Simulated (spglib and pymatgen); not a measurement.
# Yb2Se3: a form to analyse

Yb2Se3: orthorhombic, a = 7.8150 Å, b = 11.6872 Å, c = 28.1941 Å, α = 90.00°, β = 90.00°, γ = 90.00°.

Compute d for (231) and (3 -1 2) and their interplanar angle.

d(231) = 2.746 Å, d(3 -1 2) = 2.502 Å, angle between normals 57.2°; both lie in the zone [7 -1 -11].

Give the spacings of the planes (1 -1 1) and (-1 1 2) and the angle between them.

d(1 -1 1) = 6.331 Å, d(-1 1 2) = 5.900 Å, angle between normals 142.3°; both lie in the zone [-1 -1 0].

Compute d for (-2 3 -1) and (2 -1 3) and their interplanar angle.

d(-2 3 -1) = 2.746 Å, d(2 -1 3) = 3.448 Å, angle between normals 149.7°; both lie in the zone [2 1 -1].

Coordinates from mp-1188185 of the Materials Project (computed, not measured). (spglib and pymatgen; tolerance 0.01 Å.)
